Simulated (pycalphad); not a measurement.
# Phase fractions of Al-0.5Mg-1.23Cu (at.%)

Computed with pycalphad from the COST 507 light-alloy database (1999), at 1 atm. The database dates from 1999; later assessments differ in places, in temperatures and in the compounds included. Amounts are mole fractions of atoms. Kinetics are ignored, which matters at the lower temperatures.

```tsv
T (K)	liquid	fcc	ALCU_THETA	SPHASE
925	1.000	-	-	-
875	0.044	0.956	-	-
750	-	1.000	-	-
700	-	0.989	0.011	-
650	-	0.978	0.022	-
600	-	0.972	0.028	-
550	-	0.967	0.032	0.001
500	-	0.963	0.028	0.009
450	-	0.960	0.025	0.015
400	-	0.959	0.023	0.018
350	-	0.958	0.022	0.019
```

Database names, with the compositions (at.%) that they take in these runs: ALCU_THETA: Al 67 Cu 32; SPHASE: Al 50 Mg 25 Cu 25.
